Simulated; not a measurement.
Related cells compared by their band gap.

Cell A: a slab of CaF2 (fluorite, Fm-3m) cut along (111), 48 atoms, hexagonal cell of 7.79 Å (52.6 Å²), symmetry P-3m1, 11.2 Å thick under 16 Å of vacuum, in-plane vectors held at the crystal's; planes from bottom to top: (F4 | Ca4 | F4) × 4; all atoms within 0.5 Å of the crystal's sites, so no reconstruction; spin state with PBE: run without spin, k-point mesh 3×3×1.
```
CELL_PARAMETERS angstrom
      7.79382     0.00000     0.00000
      3.89691     6.74964     0.00000
      0.00000     0.00000    27.13634
ATOMIC_POSITIONS crystal
  Ca 0.00000 0.00000 0.32439
  Ca 0.16667 0.16667 0.44132
  Ca 0.33333 0.33333 0.55868
  Ca 0.00000 0.00000 0.67561
  F  0.33333 0.33333 0.29443
  F  0.16667 0.16667 0.35398
  F  0.00000 0.00000 0.41163
  F  0.33333 0.33333 0.47063
  F  0.16667 0.16667 0.52937
  F  0.00000 0.00000 0.58837
  F  0.33333 0.33333 0.64602
  F  0.16667 0.16667 0.70557
  Ca 0.00000 0.50000 0.32439
  Ca 0.16667 0.66667 0.44132
  Ca 0.33333 0.83333 0.55868
  Ca 0.00000 0.50000 0.67561
  F  0.33333 0.83333 0.29443
  F  0.16667 0.66667 0.35398
  F  0.00000 0.50000 0.41163
  F  0.33333 0.83333 0.47063
  F  0.16667 0.66667 0.52937
  F  0.00000 0.50000 0.58837
  F  0.33333 0.83333 0.64602
  F  0.16667 0.66667 0.70557
  Ca 0.50000 0.00000 0.32439
  Ca 0.66667 0.16667 0.44132
  Ca 0.83333 0.33333 0.55868
  Ca 0.50000 0.00000 0.67561
  F  0.83333 0.33333 0.29443
  F  0.66667 0.16667 0.35398
  F  0.50000 0.00000 0.41163
  F  0.83333 0.33333 0.47063
  F  0.66667 0.16667 0.52937
  F  0.50000 0.00000 0.58837
  F  0.83333 0.33333 0.64602
  F  0.66667 0.16667 0.70557
  Ca 0.50000 0.50000 0.32439
  Ca 0.66667 0.66667 0.44132
  Ca 0.83333 0.83333 0.55868
  Ca 0.50000 0.50000 0.67561
  F  0.83333 0.83333 0.29443
  F  0.66667 0.66667 0.35398
  F  0.50000 0.50000 0.41163
  F  0.83333 0.83333 0.47063
  F  0.66667 0.66667 0.52937
  F  0.50000 0.50000 0.58837
  F  0.83333 0.83333 0.64602
  F  0.66667 0.66667 0.70557
```

Cell B: a slab of CaF2 (fluorite, Fm-3m) cut along (111), 49 atoms, hexagonal cell of 7.79 Å (52.6 Å²), symmetry P3m1, 12.3 Å thick under 16 Å of vacuum, in-plane vectors held at the crystal's; planes from bottom to top: F4 | Ca4 | F4 × 2 | Ca4 | F4 × 2 | Ca4 | F4 × 2 | Ca4 | OF3 | H, its two faces unlike (dipole correction applied); added, foreign or displaced atoms, above the top plane and within the planes: OH bound through O to 3 Ca at 2.47 Å; spin state with PBE: run without spin, k-point mesh 3×3×1.
```
CELL_PARAMETERS angstrom
      7.79382     0.00000     0.00000
      3.89691     6.74964     0.00000
      0.00000     0.00000    28.10479
ATOMIC_POSITIONS crystal
  Ca 0.99999 0.99999 0.31316
  Ca 0.16667 0.16667 0.42572
  Ca 0.33319 0.33319 0.53902
  Ca 0.00001 0.00001 0.65199
  F  0.33336 0.33336 0.28431
  F  0.16667 0.16667 0.34155
  F  0.99997 0.99997 0.39725
  F  0.33330 0.33330 0.45402
  F  0.16667 0.16667 0.51070
  F  0.00004 0.00004 0.56754
  F  0.33227 0.33227 0.62315
  O  0.16667 0.16667 0.68803
  Ca 0.99999 0.50001 0.31316
  Ca 0.16666 0.66667 0.42576
  Ca 0.33319 0.83362 0.53902
  Ca 0.00001 0.49997 0.65199
  F  0.33336 0.83328 0.28431
  F  0.16666 0.66667 0.34160
  F  0.99997 0.50006 0.39725
  F  0.33330 0.83341 0.45402
  F  0.16690 0.66655 0.51080
  F  0.00004 0.49992 0.56754
  F  0.33227 0.83546 0.62315
  F  0.16747 0.66627 0.68101
  Ca 0.50001 0.99999 0.31316
  Ca 0.66667 0.16666 0.42576
  Ca 0.83362 0.33319 0.53902
  Ca 0.49997 0.00001 0.65199
  F  0.83328 0.33336 0.28431
  F  0.66667 0.16666 0.34160
  F  0.50006 0.99997 0.39725
  F  0.83341 0.33330 0.45402
  F  0.66655 0.16690 0.51080
  F  0.49992 0.00004 0.56754
  F  0.83546 0.33227 0.62315
  F  0.66627 0.16747 0.68101
  Ca 0.50000 0.50000 0.31316
  Ca 0.66667 0.66667 0.42576
  Ca 0.83333 0.83333 0.53919
  Ca 0.50000 0.50000 0.65153
  F  0.83333 0.83333 0.28430
  F  0.66667 0.66667 0.34160
  F  0.50000 0.50000 0.39729
  F  0.83333 0.83333 0.45417
  F  0.66655 0.66655 0.51080
  F  0.50000 0.50000 0.56779
  F  0.83333 0.83333 0.62355
  F  0.66627 0.66627 0.68101
  H  0.16667 0.16667 0.72253
```

Computed with an electronic-structure code (plane waves, PAW), the program's default PAW set, cutoff 420 eV, 500 eV for r2SCAN. The structures are at rest with PBE, within the held lattices; other levels are single points on them. Neutral cells; Fermi-Dirac smearing of at most 0.05 eV in the solids, energies taken to zero width. The lattices are those relaxed with PBE, so at other levels the solids can be strained, which adds to the spread. Larger cells are relaxed from a start prepared with the learned potential CHGNet, on a coarser mesh till forces fall under 0.03 eV/Å, which some starts already meet. The structures are the rest points that the relaxations reached, not proven lowest. No correction for cell size. A dispersion term ran beside these levels; it doesn't touch the electrons. Gaps are highest filled to lowest empty Kohn-Sham level on the run's k-point mesh, states of defects and surfaces included; edges off the mesh make the true gap smaller, and under 0.08 eV counts as none.

Question: Predict the band gap (eV) of each cell with HSE06.

Answer: 
```
cell  HSE06
----  -----
A      8.54
B      6.89
```

With HSE06 the value of A exceeds that of B by 1.65 eV.

Question: And at the other levels?

Answer: 
```json
[
 {"system": "A", "PBE": "6.65", "r2SCAN": "7.49"},
 {"system": "B", "PBE": "5.34", "r2SCAN": "6.09"}
]
```

With PBE the value of A exceeds that of B by 1.31 eV. With r2SCAN the value of A exceeds that of B by 1.4 eV.

The program is a first-principles code.
